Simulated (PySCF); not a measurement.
Gas-phase reaction: Ti(NH₂)₄ + 4 O = Ti(OH)₄ + 2 NH₂ + N₂

Method: PySCF energies (xtb for GFN2) plus ideal-gas RRHO corrections (1 bar). † marks an energy on the PBE0/def2-TZVP geometry and frequencies; other levels use their own. MP2 and CCSD(T) freeze the core. Open shells (unrestricted): O (multiplicity 3, electronic degeneracy 9), NH₂ (multiplicity 2); the rest are closed-shell singlets. GFN2 has no spin-polarisation term. Spin-orbit splitting is ignored; it lowers the true energy and changes the entropy of O. Ti(NH₂)₄, Ti(OH)₄: computed as isolated molecules; such fragments, hydroxides, amides, oligomers or adducts are transient or little studied in the gas. MP2 isn't extrapolated to the basis-set limit; its ΔH°(298 K) is -1624.6 kJ in def2-SVP and -1678.9 kJ in def2-TZVPP. CCSD(T) isn't extrapolated to the basis-set limit. The harmonic model lacks anharmonicity and excited electronic states, which grow with temperature; levels with a mode under 35 cm⁻¹ are left out. Warning, large T1 diagnostic: Ti(NH₂)₄, Ti(OH)₄ (CCSD(T)/def2-SVP†). Warning, point group unlike the PBE0 one: Ti(NH₂)₄ (GFN2-xTB).

ΔH° and ΔS° at 298 K: BLYP/def2-TZVP† -1684 kJ, -87 J/K; CCSD(T)/def2-SVP† -1523 kJ, -87 J/K; GFN2-xTB -2675 kJ, -113 J/K; HF/def2-TZVP† -971 kJ, -87 J/K; MP2/def2-TZVPP† -1679 kJ, -87 J/K.

With the heat capacities included, give log10 K (1 bar) at 1400, 1600, 1800, 2000, 2500 K from BLYP/def2-TZVP†, CCSD(T)/def2-SVP†, GFN2-xTB, HF/def2-TZVP†, MP2/def2-TZVPP†.


| T (K) | BLYP/def2-TZVP† | CCSD(T)/def2-SVP† | GFN2-xTB | HF/def2-TZVP† | MP2/def2-TZVPP† |
|---|---|---|---|---|---|
| 1400 | 57.4 | 51.4 | 93.0 | 30.8 | 57.2 |
| 1600 | 49.4 | 44.2 | 80.4 | 26.1 | 49.2 |
| 1800 | 43.2 | 38.5 | 70.5 | 22.5 | 43.0 |
| 2000 | 38.2 | 34.0 | 62.6 | 19.5 | 38.0 |
| 2500 | 29.1 | 25.7 | 48.4 | 14.2 | 29.0 |
